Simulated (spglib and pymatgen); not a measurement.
Space group C2/m (No. 12); a = 9.676 Å, b = 4.227 Å, c = 7.243 Å, α = 90.00°, β = 98.24°, γ = 90.00°

| atom | site | symmetry | x | y | z |
|---|---|---|---|---|---|
| Eu | 4i | m | 0.1819 | 0.5000 | 0.2712 |
| C | 2c | 2/m | 0.5000 | 0.5000 | 0.5000 |
| N | 4i | m | 0.1164 | 0.0000 | 0.4475 |
| Cl | 4i | m | 0.3703 | 0.0000 | 0.1495 |

Task: Expand the sites to the full conventional cell.

Result: 14 atoms, in fractional coordinates:

```json
[
 {"atom": "Eu", "x": "0.1819", "y": "0.5000", "z": "0.2712"},
 {"atom": "Eu", "x": "0.3181", "y": "0.0000", "z": "0.7288"},
 {"atom": "Eu", "x": "0.6819", "y": "0.0000", "z": "0.2712"},
 {"atom": "Eu", "x": "0.8181", "y": "0.5000", "z": "0.7288"},
 {"atom": "C", "x": "0.0000", "y": "0.0000", "z": "0.5000"},
 {"atom": "C", "x": "0.5000", "y": "0.5000", "z": "0.5000"},
 {"atom": "N", "x": "0.1164", "y": "0.0000", "z": "0.4475"},
 {"atom": "N", "x": "0.3836", "y": "0.5000", "z": "0.5525"},
 {"atom": "N", "x": "0.6164", "y": "0.5000", "z": "0.4475"},
 {"atom": "N", "x": "0.8836", "y": "0.0000", "z": "0.5525"},
 {"atom": "Cl", "x": "0.1297", "y": "0.5000", "z": "0.8505"},
 {"atom": "Cl", "x": "0.3703", "y": "0.0000", "z": "0.1495"},
 {"atom": "Cl", "x": "0.6297", "y": "0.0000", "z": "0.8505"},
 {"atom": "Cl", "x": "0.8703", "y": "0.5000", "z": "0.1495"}
]
```

Structure: Materials Project mp-582618, relaxed with DFT. (spglib and pymatgen; tolerance 0.01 Å.)
